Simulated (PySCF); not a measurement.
Gas-phase reaction: 4 CH3SiH → i-Si4H10 + C4H6 (butadiene)

Computed with PySCF and rigid-rotor harmonic-oscillator thermochemistry at 1 bar. † marks an energy on the PBE0/def2-TZVP geometry and frequencies. All species are closed-shell singlets. B3LYP is the form with VWN-RPA correlation. CH3SiH: computed as isolated molecules; such fragments, hydroxides, amides, oligomers or adducts are transient or little studied in the gas.

BLYP/def2-TZVP† gives ΔH°(298 K) = -533 kJ.

Task: What do LDA/def2-TZVP†, B3LYP/def2-TZVP†, PBE/def2-TZVP† give?

Result: LDA/def2-TZVP†: -649 kJ; B3LYP/def2-TZVP†: -555 kJ; PBE/def2-TZVP†: -592 kJ. For scale, ΔH°(298 K) is -533 kJ at this level, -543 kJ at ωB97M-V/def2-TZVP†, and runs from -649 to -532 kJ over the 17 levels computed.
